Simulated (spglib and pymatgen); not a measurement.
```cif
data_H4Mn2Mo2O14Se2
_chemical_formula_sum 'Mn2 H4 Mo2 Se2 O14'
_space_group_name_H-M_alt 'P-1'
_space_group_IT_number 2
_space_group_name_Hall '-P 1'
_cell_length_a 5.11320
_cell_length_b 6.88806
_cell_length_c 9.15551
_cell_angle_alpha 92.188
_cell_angle_beta 96.474
_cell_angle_gamma 109.758
loop_
_atom_site_label
_atom_site_type_symbol
_atom_site_symmetry_multiplicity
_atom_site_Wyckoff_symbol
_atom_site_fract_x
_atom_site_fract_y
_atom_site_fract_z
_atom_site_occupancy
Mn1 Mn 1 a 0.00000 0.00000 0.00000 1
Mn2 Mn 1 h 0.50000 0.50000 0.50000 1
H1 H 2 i 0.40780 0.37070 0.13420 1
H2 H 2 i 0.54870 0.26180 0.01760 1
Mo1 Mo 2 i 0.79450 0.09250 0.39910 1
Se1 Se 2 i 0.15180 0.69020 0.24550 1
O1 O 2 i 0.37360 0.25900 0.05580 1
O2 O 2 i 0.21340 0.78250 0.07940 1
O3 O 2 i 0.34340 0.53260 0.27450 1
O4 O 2 i 0.62420 0.08760 0.62310 1
O5 O 2 i 0.73830 0.33300 0.39290 1
O6 O 2 i 0.15690 0.18810 0.50870 1
O7 O 2 i 0.85270 0.03260 0.21970 1
```

Problem. Decompose the zone-centre vibrations into irreducible representations and say which are IR or Raman active.

Solution. Point group -1, 24 atoms in the primitive cell, 72 modes. Γ = 33Ag + 39Au. Acoustic: 3Au. IR active: 36Au. Raman active: 33Ag. Silent: none. (Labels as in phonopy's character tables, standard setting.)

Structure: Materials Project mp-1192298, relaxed with DFT. (spglib and pymatgen; tolerance 0.01 Å.)
